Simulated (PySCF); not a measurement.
Gas-phase reaction: 2 SiCl₂ + 2 F + Cl₂ ⇌ 2 SiCl₃F

Energies from PySCF, thermal terms from the rigid-rotor harmonic-oscillator model, ideal gas at 1 bar. † marks an energy on the PBE0/def2-TZVP geometry and frequencies; other levels use their own. MP2 and CCSD(T) freeze the core. Open shells (unrestricted): F (multiplicity 2); the rest are closed-shell singlets. Spin-orbit splitting is ignored; it lowers the true energy and changes the entropy of F. MP2 isn't extrapolated to the basis-set limit. CCSD(T) isn't extrapolated to the basis-set limit.

```csv
level,"ΔH°(298 K), kJ"
BLYP/def2-TZVP†,?
CCSD(T)/def2-SVP†,?
HF/def2-TZVP†,-1368
M06-2X/def2-TZVP†,-1600
MP2/def2-SVP†,?
PBE0/def2-QZVP†,-1574
PBE0/def2-TZVP,-1573
r2SCAN/def2-TZVP†,?
ωB97M-V/def2-TZVP†,-1592
ωB97X-V/def2-TZVP†,-1623
```

### Question
What belongs in the gaps?

### Answer

- BLYP/def2-TZVP†, ΔH°(298 K), kJ: -1487
- CCSD(T)/def2-SVP†, ΔH°(298 K), kJ: -1506
- MP2/def2-SVP†, ΔH°(298 K), kJ: -1620
- r2SCAN/def2-TZVP†, ΔH°(298 K), kJ: -1632
